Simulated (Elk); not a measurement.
# Elk run on KCl (P1, 2 atoms in the cell): self-consistent single point

Computed with PBE, all-electron FP-LAPW, Elk's shipped species files, APW+lo basis with extra local orbitals (Elk).

The input file:

```
tasks
  0

xctype
  20

rgkmax
  7.5

gmaxvr
  16.0

nxlo
  2

lorbcnd
  .true.

lmaxi
  2

stype
  0

swidth
  0.0001

maxscl
  100

avec
    0.0000000000    5.9372738192    5.9372738192
    5.9372738192    0.0000000000    5.9372738192
    5.9372738192    5.9372738192    0.0000000000

atoms
  2
  'K.in'
  1
  -0.0009270000  -0.0003860000  -0.0002600000    0.0 0.0 0.0
  'Cl.in'
  1
  0.5009270000  0.5003860000  0.5002600000    0.0 0.0 0.0

ngridk
  5 5 5
```

Output (repeated stretches shortened):

```
│ Elk code version 10.2.4 │

All units are atomic (Hartree, Bohr, etc.)

│ Ground-state run starting from atomic densities │

Lattice vectors :
   0.000000000       5.937273819       5.937273819
   5.937273819       0.000000000       5.937273819
   5.937273819       5.937273819       0.000000000

Unit cell volume      :    418.5922960
Brillouin zone volume :   0.5925818889

Muffin-tin inner radius fraction :   0.1000000000E-01

Nuclei treated as point charges

Species :    1 (K)
 parameters loaded from : K.in
 name : potassium
 nuclear charge    :   -19.00000000
 electronic charge :    19.00000000
 atomic mass :    71271.84084
 muffin-tin radius :    2.400000000
 number of radial points in muffin-tin :    497
 atomic positions (lattice), magnetic fields (Cartesian) :
   1 :   0.00000000  0.00000000  0.00000000    0.00000000  0.00000000  0.00000000

Species :    2 (Cl)
 parameters loaded from : Cl.in
 name : chlorine
 nuclear charge    :   -17.00000000
 electronic charge :    17.00000000
 atomic mass :    64626.86545
 muffin-tin radius :    2.200000000
 number of radial points in muffin-tin :    397
 atomic positions (lattice), magnetic fields (Cartesian) :
   1 :   0.50185400  0.50077200  0.50052000    0.00000000  0.00000000  0.00000000

Total number of atoms per unit cell :    2

Spin treatment :
 spin-unpolarised

Number of Bravais lattice symmetries :   48
Number of crystal symmetries         :    1
Crystal has no inversion symmetry
Complex Hermitian eigensolver will be used

k-point grid :      5     5     5
k-point offset :    0.000000000       0.000000000       0.000000000
k-point set is reduced with full crystal symmetry group
Total number of k-points :      125

Muffin-tin radius times maximum |G+k| :    7.500000000
 using average radius
Maximum |G+k| for APW functions       :    3.260869565
Maximum (1/2)|G+k|²                   :    5.316635161
Maximum |G| for potential and density :    16.00000000
 potential will be trimmed for |G| > 2 gkmax
Constant for pseudocharge density :   10
Radial integration step length :    4

G-vector grid sizes :     45    45    45
Number of G-vectors :    28811

Maximum angular momentum used for
 APW functions                      :    8
 outer part of muffin-tin           :    6
 inner part of muffin-tin           :    2

Total nuclear charge    :   -36.00000000
Total core charge       :    20.00000000
Total valence charge    :    16.00000000
Total excess charge     :    0.000000000
Total electronic charge :    36.00000000

Effective Wigner radius, rₛ :    1.405400295

Number of empty states         :    8
Total number of valence states :   16
Total number of core states    :   20

Conduction state local-orbitals added automatically
Total number of local-orbitals :  135

Exchange-correlation functional :     20     0     0
 Perdew-Burke-Ernzerhof, Phys. Rev. Lett. 77, 3865 (1996)
 gradient requirement :    1
 generalised gradient approximation (GGA)

Smearing type :    0
 Gaussian
Smearing width :   0.1000000000E-03
Effective electronic temperature (K) :    31.57750248

Mixing type :    3
 Broyden mixing, J. Phys. A: Math. Gen. 17, L317 (1984)

Kohn-Sham potential initialised from atomic data

│ Self-consistent loop started │
│ Loop number : 1 │
 total energy                :     -1068.41007611
│ Loop number : 2 │
 total energy                :     -1068.35541110
RMS change in Kohn-Sham potential (target) :   0.4005071986     (  0.1000000000E-05)
Absolute change in total energy (target)   :   0.5466501918E-01 (  0.1000000000E-03)
│ Loop number : 3 │
 total energy                :     -1067.50603717
RMS change in Kohn-Sham potential (target) :   0.3265299699     (  0.1000000000E-05)
Absolute change in total energy (target)   :   0.8630401832     (  0.1000000000E-03)
│ Loop number : 4 │
 total energy                :     -1065.69601879
RMS change in Kohn-Sham potential (target) :   0.1641340488     (  0.1000000000E-05)
Absolute change in total energy (target)   :    2.025778422     (  0.1000000000E-03)
│ Loop number : 5 │
 total energy                :     -1064.48450707
RMS change in Kohn-Sham potential (target) :   0.5568216203E-01 (  0.1000000000E-05)
Absolute change in total energy (target)   :    1.717956327     (  0.1000000000E-03)
│ Loop number : 6 │
 total energy                :     -1064.02398713
RMS change in Kohn-Sham potential (target) :   0.1433285643E-01 (  0.1000000000E-05)
Absolute change in total energy (target)   :   0.8900090216     (  0.1000000000E-03)
│ Loop number : 7 │
 total energy                :     -1063.86473290
RMS change in Kohn-Sham potential (target) :   0.7860842747E-03 (  0.1000000000E-05)
Absolute change in total energy (target)   :   0.3817564857     (  0.1000000000E-03)
│ Loop number : 8 │
 total energy                :     -1063.86288315
RMS change in Kohn-Sham potential (target) :   0.4257213338E-03 (  0.1000000000E-05)
Absolute change in total energy (target)   :   0.9728887304E-01 (  0.1000000000E-03)
│ Loop number : 9 │
 total energy                :     -1063.85929937
RMS change in Kohn-Sham potential (target) :   0.6089519097E-04 (  0.1000000000E-05)
Absolute change in total energy (target)   :   0.2790599543E-01 (  0.1000000000E-03)
│ Loop number : 10 │
 total energy                :     -1063.85904822
RMS change in Kohn-Sham potential (target) :   0.2843244951E-04 (  0.1000000000E-05)
Absolute change in total energy (target)   :   0.7227646623E-02 (  0.1000000000E-03)
│ Loop number : 11 │
 total energy                :     -1063.85881039
RMS change in Kohn-Sham potential (target) :   0.2020178002E-05 (  0.1000000000E-05)
Absolute change in total energy (target)   :   0.2044745361E-02 (  0.1000000000E-03)
│ Loop number : 12 │
 total energy                :     -1063.85878887
RMS change in Kohn-Sham potential (target) :   0.1116681621E-05 (  0.1000000000E-05)
Absolute change in total energy (target)   :   0.5327059596E-03 (  0.1000000000E-03)
│ Loop number : 13 │
 total energy                :     -1063.85876220
RMS change in Kohn-Sham potential (target) :   0.1421574671E-06 (  0.1000000000E-05)
Absolute change in total energy (target)   :   0.1598482054E-03 (  0.1000000000E-03)
│ Loop number : 14 │
 total energy                :     -1063.85876021
RMS change in Kohn-Sham potential (target) :   0.4032907456E-07 (  0.1000000000E-05)
Absolute change in total energy (target)   :   0.4194813232E-04 (  0.1000000000E-03)
Convergence targets achieved

│ Loop number : 15 │

Energies :
 Fermi                       :    -0.247216376444E-01
 sum of eigenvalues          :     -609.425382109
 electron kinetic            :      1070.14046208
 core electron kinetic       :      1015.99623728
 Coulomb                     :     -2072.21970315
 Coulomb potential           :     -1599.74508373
 nuclear-nuclear             :     -136.459655283
 electron-nuclear            :     -2271.77501200
 Hartree                     :      336.014964133
 Madelung                    :     -1272.34716128
 xc potential                :     -79.8207604628
 exchange                    :     -60.3770640195
 correlation                 :     -1.40245526222
 total energy                :     -1063.85876034

Density of states at Fermi energy :   0.8540738507E-05
 (states/Hartree/unit cell)

Estimated indirect band gap :   0.1906555534
 from k-point      1 to k-point      1
Estimated direct band gap   :   0.1906555534
 at k-point      1

Charges :
 core                        :    20.00000000
 valence                     :    16.00000000
 interstitial                :    2.721401550
 muffin-tins (core leakage)
  species :    1 (K)
   atom    1                 :    17.59859355     (  0.1138994037E-06)
  species :    2 (Cl)
   atom    1                 :    15.68000490     (  0.1538085781E-04)
 total in muffin-tins        :    33.27859845
 total calculated charge     :    36.00419483
 total charge                :    36.00000000
 error                       :   0.4194832289E-02

│ Self-consistent loop stopped │
```

The run converged in 15 iterations. The count includes the last loop, which Elk runs after its targets are met.

The starting cell comes from a database of computed structures (which also holds hypothetical and non-ambient phases and stackings), without a prior relaxation at this level. Its atoms were displaced at random from the sites of space group no. 225. Values depend on the basis (sphere radii, cutoffs, local orbitals), which need not be converged.

Cost on one core of a shared machine: roughly 2 min.
